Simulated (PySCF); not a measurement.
Gas-phase reaction: Mo₂O₆ + 4 F₂ = 2 MoOF₄ + 2 O₂

Computed with PySCF and rigid-rotor harmonic-oscillator thermochemistry at 1 bar. † marks an energy on the PBE0/def2-TZVP geometry and frequencies; other levels use their own. Open shells (unrestricted): O₂ (multiplicity 3); the rest are closed-shell singlets. B3LYP is the form with VWN-RPA correlation. Mo: scalar-relativistic def2 core potential, no spin-orbit coupling. The harmonic model lacks anharmonicity and excited electronic states, which grow with temperature; levels with a mode under 35 cm⁻¹ are left out. Soft modes under 120 cm⁻¹ make the harmonic entropy rough for Mo₂O₆, MoOF₄.

```tsv
level	ΔE electronic, kJ	ΔH°(298 K), kJ	ΔS°(298 K), J/K	ΔG°(1800 K), kJ
B3LYP/def2-TZVP†	-1567	-1562	-109	-1380
BLYP/def2-TZVP†	-1516	-1511	-109	-1329
M06-2X/def2-TZVP†	-1556	-1551	-109	-1368
PBE/def2-SVP	-1620	-1613	-113	-1422
PBE/def2-TZVP†	-1516	-1512	-109	-1329
PBE0/def2-QZVP†	-1605	-1600	-109	-1417
PBE0/def2-SVP†	-1659	-1654	-109	-1472
PBE0/def2-TZVP	-1574	-1569	-109	-1386
LDA/def2-TZVP†	-1563	-1558	-109	-1376
```
ΔH° is lowest at PBE0/def2-SVP† and highest at BLYP/def2-TZVP†. No reference value is set beside these.
